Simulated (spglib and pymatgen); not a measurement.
## SrYSi4N7 in P6₃mc

Space group P6₃mc (No. 186); a = b = 6.0615 Å, c = 9.8881 Å, α = β = 90.00°, γ = 120.00°

```json
[
 {"atom": "Sr", "site": "2b", "symmetry": "3m.", "x": "0.3333", "y": "0.6667", "z": "0.0814"},
 {"atom": "Y", "site": "2b", "symmetry": "3m.", "x": "0.3333", "y": "0.6667", "z": "0.4505"},
 {"atom": "Si", "site": "6c", "symmetry": ".m.", "x": "0.3479", "y": "0.1740", "z": "0.2598"},
 {"atom": "Si", "site": "2a", "symmetry": "3m.", "x": "0.0000", "y": "0.0000", "z": "0.0275"},
 {"atom": "N", "site": "2a", "symmetry": "3m.", "x": "0.0000", "y": "0.0000", "z": "0.3367"},
 {"atom": "N", "site": "6c", "symmetry": ".m.", "x": "0.3058", "y": "0.1529", "z": "0.0873"},
 {"atom": "N", "site": "6c", "symmetry": ".m.", "x": "0.5116", "y": "0.0231", "z": "0.3118"}
]
```

Q: What layers does a cut along (001) meet, and what is the surface unit cell?

A: Surface mesh 6.061 Å × 6.061 Å, angle 120.0°, area 31.82 Å². The stacking repeats (up to a lateral shift) every 9.888 Å. Layers (atoms within 0.1 Å grouped), per mesh:

| layer | height (Å) | atoms | gap to next (Å) |
|---|---|---|---|
| 1 | 0.00 | Si3 | 0.51 |
| 2 | 0.51 | N3 | 0.25 |
| 3 | 0.76 | N | 1.13 |
| 4 | 1.89 | Y | 0.76 |
| 5 | 2.65 | Si | 0.58 |
| 6 | 3.22 | Sr N3 | 1.72 |
| 7 | 4.94 | Si3 | 0.51 |
| 8 | 5.46 | N3 | 0.25 |
| 9 | 5.70 | N | 1.13 |
| 10 | 6.83 | Y | 0.76 |
| 11 | 7.59 | Si | 0.58 |
| 12 | 8.17 | Sr N3 | 1.72 |

Structure: Materials Project mp-6606, relaxed with DFT. By spglib and pymatgen, symprec 0.01 Å.
